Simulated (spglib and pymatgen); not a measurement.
Space group Pm-3m (No. 221); a = b = c = 4.871 Å, α = β = γ = 90.00°

```json
[
 {"atom": "Tb", "site": "3d", "symmetry": "4/mm.m", "x": "0.0000", "y": "0.0000", "z": "0.5000"},
 {"atom": "Ga", "site": "1b", "symmetry": "m-3m", "x": "0.5000", "y": "0.5000", "z": "0.5000"},
 {"atom": "C", "site": "1a", "symmetry": "m-3m", "x": "0.0000", "y": "0.0000", "z": "0.0000"}
]
```

Task: Decompose the zone-centre vibrations into irreducible representations and say which are IR or Raman active.

Result: Point group m-3m, 5 atoms in the primitive cell, 15 modes. Γ = 4T1u + T2u. Acoustic: T1u. IR active: 3T1u. Raman active: none. Silent: T2u. (Labels as in phonopy's character tables, standard setting.)

The structure is the DFT-relaxed one (GGA, GGA+U or r2SCAN) of Materials Project entry mp-1206878. By spglib and pymatgen, symprec 0.01 Å.
